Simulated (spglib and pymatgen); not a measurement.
TaCoB in Pmmn

Space group Pmmn, origin choice 1 (No. 59); a = 3.2835 Å, b = 16.9772 Å, c = 5.8906 Å, α = β = γ = 90.00°

| atom | site | symmetry | x | y | z |
|---|---|---|---|---|---|
| Ta | 4e | m.. | 0.0000 | 0.3207 | 0.5284 |
| Ta | 4e | m.. | 0.0000 | 0.3750 | 0.0219 |
| Ta | 2b | mm2 | 0.5000 | 0.0000 | 0.3563 |
| Co | 4e | m.. | 0.0000 | 0.2262 | 0.1445 |
| Co | 4e | m.. | 0.0000 | 0.0711 | 0.6501 |
| Co | 2a | mm2 | 0.0000 | 0.0000 | 0.0060 |
| B | 4e | m.. | 0.0000 | 0.2014 | 0.7677 |
| B | 4e | m.. | 0.0000 | 0.1003 | 0.2709 |
| B | 2b | mm2 | 0.0000 | 0.5000 | 0.2312 |

Problem. Do the factor-group analysis of the Γ-point phonons.

Solution. Point group mmm, 30 atoms in the primitive cell, 90 modes. Γ = 15Ag + 6B1g + 9B2g + 15B3g + 6Au + 15B1u + 15B2u + 9B3u. Acoustic: B1u + B2u + B3u. IR active: 14B1u + 14B2u + 8B3u. Raman active: 15Ag + 6B1g + 9B2g + 15B3g. Silent: 6Au. (Labels as in phonopy's character tables, standard setting.)

Structure: Materials Project mp-1193187, relaxed with DFT. (spglib and pymatgen; tolerance 0.01 Å.)
